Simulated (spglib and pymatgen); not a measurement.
ZnNi: a form to analyse

```
ZnNi
1.0
    2.69658     0.00000     0.00000
    0.00000     2.69658     0.00000
    0.00000     0.00000     3.18195
Zn Ni
1 1
Direct
  0.50000   0.50000   0.50000
  0.00000   0.00000   0.00000
```

Task: Compute the reciprocal basis b1, b2, b3 (a_i·b_j = 2π δ_ij).

Result: rows in 1/Å:
```
2.3301  0.0000  0.0000
0.0000  2.3301  0.0000
0.0000  0.0000  1.9746
```

Zone volume 10.72 Å⁻³.

Task: How many irreducible k-points remain of a Γ-centred 12×12×10 mesh, with time reversal?

Result: 168 of 1440.

Structure: Materials Project mp-429, relaxed with DFT. (spglib and pymatgen; tolerance 0.01 Å.)
